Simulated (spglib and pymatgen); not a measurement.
```yaml
crystal:
  lattice:
    - [2.35159, 1.35769, 7.68205]
    - [-2.35159, 1.35769, 7.68205]
    - [0.00000, -2.71539, 7.68205]
  atoms:
    - { symbol: Sr, position: [0.50000, 0.50000, 0.50000] }
    - { symbol: Eu, position: [0.00000, 0.00000, 0.00000] }
    - { symbol: Te, position: [0.74833, 0.74833, 0.74833] }
    - { symbol: Te, position: [0.25167, 0.25167, 0.25167] }
```

Q: Compute the reciprocal basis b1, b2, b3 (a_i·b_j = 2π δ_ij).

A: rows in 1/Å:
```
 1.3359   0.7713   0.2726
-1.3359   0.7713   0.2726
 0.0000  -1.5426   0.2726
```

Zone volume 1.686 Å⁻³.

Q: How many irreducible k-points remain of a Γ-centred 6×6×6 mesh, with time reversal?

A: 32 of 216.

Q: Give a standard band path and its points in this reciprocal basis.

A: This is not unique; one that fits is the path of Hinuma et al. (seekpath, lattice type hR1): Γ–T, T–H_2, H_0–L, L–Γ, Γ–S_0, S_2–F, F–Γ.

| point | k1 | k2 | k3 |
|---|---|---|---|
| Γ | 0.0000 | 0.0000 | 0.0000 |
| T | 0.5000 | 0.5000 | 0.5000 |
| H_2 | 0.8125 | 0.1875 | 0.5000 |
| H_0 | 0.5000 | -0.1875 | 0.1875 |
| L | 0.5000 | 0.0000 | 0.0000 |
| S_0 | 0.3437 | -0.3437 | 0.0000 |
| S_2 | 0.6563 | 0.0000 | 0.3437 |
| F | 0.5000 | 0.0000 | 0.5000 |

The structure is the DFT-relaxed one (GGA, GGA+U or r2SCAN) of Materials Project entry mp-1218275. Analysis: spglib and pymatgen, 0.01 Å.
